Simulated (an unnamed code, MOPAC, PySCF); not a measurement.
Molecule: AlF, charge 0, multiplicity 1. SMILES: [F][Al]
Geometry from a B3LYP-D3(BJ)/def2-TZVP (unnamed code) optimisation:
```
Al
F 1 1.6716
```

Property: enthalpy of formation at 298 K, in kcal/mol. Set-up: non-relativistic; frozen cores in correlated levels; 6-311+G** with 5d, 6d on Na to Ar in the unnamed code; no spin-orbit coupling; six Cartesian d functions in 6-31G* and its kin unless marked 5d; open shells spin-unrestricted. Basis-set limits of correlation are two-point, X^-3; Hartree-Fock from the larger set (for Q and 5 zeta extrapolated as (X+1)exp(-9√X)). Ab initio and DFT rows: single points at B3LYP-D3(BJ) geometries (unnamed code), with unscaled harmonic terms from B3LYP/6-31G* at its own minima, enthalpies of formation by atomisation with measured atoms. Semi-empirical rows: MOPAC heats of formation at their own minima for 298 K.

Coupled cluster (unnamed code) is a level with limits of its own, used here on species with T1 under 0.025 (0.045 for open shells) and stable references: CCSD(T)/CBS(cc-pV(Q+d)Z,cc-pV(5+d)Z).

Value to compare with, CCSD(T)/CBS(cc-pV(Q+d)Z,cc-pV(5+d)Z) (unnamed code): -65.6 kcal/mol.

```tsv
level	program	enthalpy of formation at 298 K (kcal/mol)	difference
AM1	MOPAC	-77.9	-12.3
PM3	MOPAC	-50.1	15.5
BP86/6-31G* (5d)	PySCF	-62.9	2.7
B3LYP/6-31G*	unnamed code	-59.3	6.3
B3LYP/cc-pVDZ	unnamed code	-54.5	11.1
M06-2X/6-31G* (5d)	PySCF	-61.3	4.3
M06-2X/6-311+G**	PySCF	-59.0	6.6
r2SCAN-D4/def2-TZVPD	unnamed code + dftd4	-61.1	4.5
B3LYP-D3(BJ)/def2-TZVPD	unnamed code + dftd3	-61.8	3.8
M06-2X/def2-TZVPD	PySCF	-65.7	-0.1
```

Among the 7 habitual levels, PM3 lies farthest from CCSD(T)/CBS(cc-pV(Q+d)Z,cc-pV(5+d)Z) (unnamed code) (15.5 kcal/mol) and BP86/6-31G* (5d) nearest (2.7); 6 of 7 lie above it, and their mean absolute difference is 8.4 kcal/mol, the median 6.6. One case shows no general order.

The levels are drawn from those run, B3LYP/6-31G* more often than the rest, none by its result; runs whose electronic state is in doubt are left out.
